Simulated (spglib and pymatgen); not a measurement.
**IrRh3 in Pm-3m**

Space group Pm-3m (No. 221); a = 3.8171 Å, b = 3.8171 Å, c = 3.8171 Å, α = 90.00°, β = 90.00°, γ = 90.00°

```
atom  site  symmetry       x       y       z
----  ----  --------  ------  ------  ------
Ir      1a      m-3m  0.0000  0.0000  0.0000
Rh      3c    4/mm.m  0.0000  0.5000  0.5000
```

Q: Describe the stacking of atomic layers parallel to (110) and the surface mesh of an ideal cut.

A: Surface mesh 3.817 Å × 5.398 Å, angle 90.0°, area 20.61 Å². The stacking repeats (up to a lateral shift) every 2.699 Å. Layers (atoms within 0.1 Å grouped), per mesh:

| layer | height (Å) | atoms | gap to next (Å) |
|---|---|---|---|
| 1 | 0.00 | Rh2 | 1.35 |
| 2 | 1.35 | Rh Ir | 1.35 |

Coordinates from mp-1184768 of the Materials Project (computed, not measured). By spglib and pymatgen, symprec 0.01 Å.
